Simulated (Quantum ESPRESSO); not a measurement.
```yaml
crystal:
  lattice:
    - [7.05436, 0.00993, 0.00000]
    - [0.00993, 7.05436, 0.00000]
    - [0.00000, 0.00000, 4.54733]
  atoms:
    - { symbol: Sr, position: [0.00000, 0.00000, 0.00000] }
    - { symbol: Ca, position: [0.50000, 0.50000, 0.50000] }
    - { symbol: Br, position: [0.79529, 0.20471, 0.50000] }
    - { symbol: Br, position: [0.20471, 0.79529, 0.50000] }
    - { symbol: Br, position: [0.31121, 0.31121, 0.00000] }
    - { symbol: Br, position: [0.68879, 0.68879, 0.00000] }
```
The cell was made here from a computed Materials Project entry: one of 2 Ca replaced by Sr, cell and atoms relaxed (PBE without dispersion, pw.x of a modified build of Quantum ESPRESSO, symmetry kept). The parent is CaBr2 in P4₂/mnm; whether this form has been observed was not checked. The swapped cell is a model, not a known phase. Stability against distortions was not tested.

A lattice sum over point charges, one formal value an element (Ca +2, Br -1, Sr +2), with no Sternheimer factor, costs far less than a self-consistent run. Taken along the main axis of each site's self-consistent tensor, it gives:

```
site              V along that axis, point charges (a.u.)
----------------  ---------------------------------------
Br2 (atoms 5, 6)                                   -0.027
```

Q: How do the values of the PAW reconstruction of the field gradient on a scalar-relativistic PBE ground state (Quantum ESPRESSO, JTH datasets) compare?

A: 
```tsv
site	Vzz, PAW (a.u.)	PAW over point charges
Br2	-1.233	46
```
  Cores are frozen. Against all-electron runs on small test molecules, this scheme's |Vzz| missed by −5 % on Br. Sr, Ca had no test against all-electron runs. Where η passes 0.9 the sign of Vzz means little.
